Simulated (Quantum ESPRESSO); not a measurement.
## Cs₂KScF₆: field gradients at the nuclei

```
CELL_PARAMETERS angstrom
      0.00000     4.66509     4.66509
      4.66509     0.00000     4.66509
      4.66509     4.66509     0.00000
ATOMIC_POSITIONS crystal
  K  0.50000 0.50000 0.50000
  Cs 0.25000 0.25000 0.25000
  Cs 0.75000 0.75000 0.75000
  Sc 0.00000 0.00000 0.00000
  F  0.78077 0.21923 0.21923
  F  0.21923 0.78077 0.78077
  F  0.21923 0.78077 0.21923
  F  0.78077 0.21923 0.78077
  F  0.21923 0.21923 0.78077
  F  0.78077 0.78077 0.21923
```
The cell comes from the Materials Project (a computed structure). It is Cs2KScF6 in Fm-3m; whether this form has been observed was not checked. Stability against distortions was not tested. The run has no spin polarisation.

Convention: |Vzz| is the largest principal value, η_Q = (Vxx − Vyy)/Vzz, |C_Q| = |eQVzz/h|. Cores are frozen. Against all-electron runs on small test molecules, this scheme's |Vzz| missed by −6 to +4 % (−29 % in KF) on F.

Quadrupole moments taken as inputs (sizes, barn, from the tables of PySCF and pymatgen): ³⁹K 0.0585, ¹³³Cs 0.00343, ⁴⁵Sc 0.22.

Question: What do the calculations give at each independent site (field gradients by the PAW reconstruction of the field gradient on a scalar-relativistic PBE ground state (a modified build of Quantum ESPRESSO, JTH datasets), 22.5 Ha, k-mesh 4×4×4 through Γ)?

Answer: 
```tsv
site	site symmetry	Vzz (10²¹ V/m²)	η_Q	∣C_Q∣ (MHz)
K (atom 1)	m-3m	0	–	0 (³⁹K)
Cs (atoms 2, 3)	-43m	0	–	0 (¹³³Cs)
Sc (atom 4)	m-3m	0	–	0 (⁴⁵Sc)
F (atoms 5, 6, 7, 8, 9, 10)	4mm	2.21	0.00	–
```
